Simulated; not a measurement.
Some atoms of an NVE trajectory of Ta (bcc), cell Ta54, begun in the crystal structure [in the run: it stayed crystalline; mean temperature 1651 K (target 1640 K); density 15.78 g/cm³, volume +6 % from the start crystal's; mean pressure -0.6 GPa against a target of 0]; time step 3.0 fs, velocity Verlet. Method: PBE (plane waves, PAW). On the run's last frame a denser k-mesh moved the forces by 0.070 eV/Å rms, the static pressure by 0.23 GPa and the free energy by 3 meV/atom, which is about how far such values are converged.

```csv
atom,mass (u),x y z (Å),v (Å/fs),F (eV/Å)
Ta7,180.948,-0.00952 3.17051 -0.44881,-0.000081 -0.002425 -0.000607,-1.9684 1.8214 1.3248
Ta12,180.948,1.47554 4.98379 7.99687,0.003943 0.003778 0.000823,-0.4828 0.5547 0.6008
Ta26,180.948,4.86115 5.20581 1.28352,-0.001713 0.001271 0.000753,-0.1699 -0.3977 -0.1470
Ta42,180.948,8.01514 1.75483 8.01711,-0.002259 -0.002805 0.004590,1.4390 0.3710 -0.1848
Ta43,180.948,6.61119 3.19347 -0.24681,0.005307 -0.001515 -0.000929,-0.9786 2.3502 -0.0326
Ta48,180.948,8.15123 5.17784 7.89269,-0.006189 -0.000222 -0.000604,0.7875 -0.7500 1.1982
Ta49,180.948,6.38884 6.96744 -0.51281,-0.002357 0.001013 -0.003912,1.7737 -1.6582 1.6662
Ta53,180.948,6.58212 6.53305 6.11723,-0.000281 -0.001696 0.000390,-0.2548 1.6672 1.3502
```

**Question.** Give their positions one step later.

**Answer.** x' = x + vΔt + FΔt²/(2m), with 1 eV/(Å·u) = 0.0096485 Å/fs².
```csv
atom,x' y' z' (Å)
Ta7,-0.01023 3.16368 -0.45031
Ta12,1.48726 4.99525 7.99948
Ta26,4.85597 5.20952 1.28575
Ta42,8.00871 1.74651 8.03084
Ta43,6.62688 3.18949 -0.24961
Ta48,8.13285 5.17700 7.89116
Ta49,6.38219 6.97008 -0.52414
Ta53,6.58122 6.52836 6.11872
```
